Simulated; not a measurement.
MgS-, multiplicity 2 (lowest of 2S+1 = 2, 4 at CCSD(T)/def2-TZVPP on PBE0 minima; our sources give no spin for the ground state, which may be another), most abundant isotopes (23.9850 and 31.9721 u). Constants from fifth-degree fits in 1/R to seven points on the lowest solution found; no spin–orbit coupling, no relativity up to Kr; ω_e x_e and α_e move by some per cent with the fit.

Correlated levels freeze the inner cores; with def2 sets outer-core shells near the valence are correlated too.

Run with an electronic-structure code. Each number belongs to the level named beside it.

| level | r_e (Å) | ω_e (cm⁻¹) | ω_e x_e (cm⁻¹) | α_e (cm⁻¹) |
|---|---|---|---|---|
| PBE/def2-TZVPP | 2.2284 | 469.0 | 2.51 | 0.00169 |
| CCSD(T)/def2-QZVPP | 2.2073 | 490.7 | 2.59 | 0.00174 |

Derive the rotational constants, the centrifugal constant, the fundamental, the zero-point energy and the force constant.


μ = 13.70427 u.
- PBE/def2-TZVPP: B_e = 16.8576/(μ r_e²) = 0.24772 cm⁻¹; B₀ = B_e − α_e/2 = 0.24687 cm⁻¹; D = 4B_e³/ω_e² = 2.76e-07 cm⁻¹; fundamental ω_e − 2ω_e x_e = 464 cm⁻¹; zero-point energy ω_e/2 − ω_e x_e/4 = 234 cm⁻¹; k = μ(2πcω_e)² = 178 N/m
- CCSD(T)/def2-QZVPP: B_e = 16.8576/(μ r_e²) = 0.25247 cm⁻¹; B₀ = B_e − α_e/2 = 0.25161 cm⁻¹; D = 4B_e³/ω_e² = 2.67e-07 cm⁻¹; fundamental ω_e − 2ω_e x_e = 486 cm⁻¹; zero-point energy ω_e/2 − ω_e x_e/4 = 245 cm⁻¹; k = μ(2πcω_e)² = 194 N/m
